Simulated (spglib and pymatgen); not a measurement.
SrCaPb₆: tetragonal, a = 4.9615 Å, b = 4.9615 Å, c = 9.9124 Å, α = 90.00°, β = 90.00°, γ = 90.00°.

Question: Compute d for (-1 0 2) and (3 -1 1) and their interplanar angle.

Answer: d(-1 0 2) = 3.506 Å, d(3 -1 1) = 1.550 Å, angle between normals 123.5°; both lie in the zone [271].

Question: Compute d for (3 2 -1) and (-1 2 3) and their interplanar angle.

Answer: d(3 2 -1) = 1.363 Å, d(-1 2 3) = 1.842 Å, angle between normals 88.5°; both lie in the zone [1 -1 1].

Question: Give the spacings of the planes (-1 2 2) and (113) and the angle between them.

Answer: d(-1 2 2) = 2.025 Å, d(113) = 2.405 Å, angle between normals 60.3°; both lie in the zone [4 5 -3].

Coordinates from mp-1218699 of the Materials Project (computed, not measured). Worked out with spglib and pymatgen to 0.01 Å.
